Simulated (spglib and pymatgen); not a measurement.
# Rb2AgBiCl6: one structure

```cif
data_Ag4Bi4Cl24Rb8
_chemical_formula_sum 'Rb8 Ag4 Bi4 Cl24'
_space_group_name_H-M_alt 'Fm-3m'
_space_group_IT_number 225
_space_group_name_Hall '-F 4 2 3'
_cell_length_a 10.73400
_cell_length_b 10.73400
_cell_length_c 10.73400
_cell_angle_alpha 90.000
_cell_angle_beta 90.000
_cell_angle_gamma 90.000
loop_
_atom_site_label
_atom_site_type_symbol
_atom_site_symmetry_multiplicity
_atom_site_Wyckoff_symbol
_atom_site_fract_x
_atom_site_fract_y
_atom_site_fract_z
_atom_site_occupancy
Rb1 Rb 8 c 0.25000 0.25000 0.25000 1
Ag1 Ag 4 b 0.50000 0.50000 0.50000 1
Bi1 Bi 4 a 0.00000 0.00000 0.00000 1
Cl1 Cl 24 e 0.00000 0.00000 0.25110 1
```

Problem. Treat the ions as point charges Rb +1, Ag +1, Bi +3, Cl -1: what are the Madelung potentials and the lattice sum per formula unit?

Solution. Ewald energy -70.89 eV per Rb2AgBiCl6 (-6840 kJ/mol). Potentials: Rb (8c) -7.23 V, Ag (4b) -12.03 V, Bi (4a) -21.18 V, Cl (24e) 8.62 V (zero of potential: the cell average). This is the point-charge term alone, without repulsion, polarisation or covalency.

Structure: Materials Project mp-1110810, relaxed with DFT. Analysis: spglib and pymatgen, 0.01 Å.
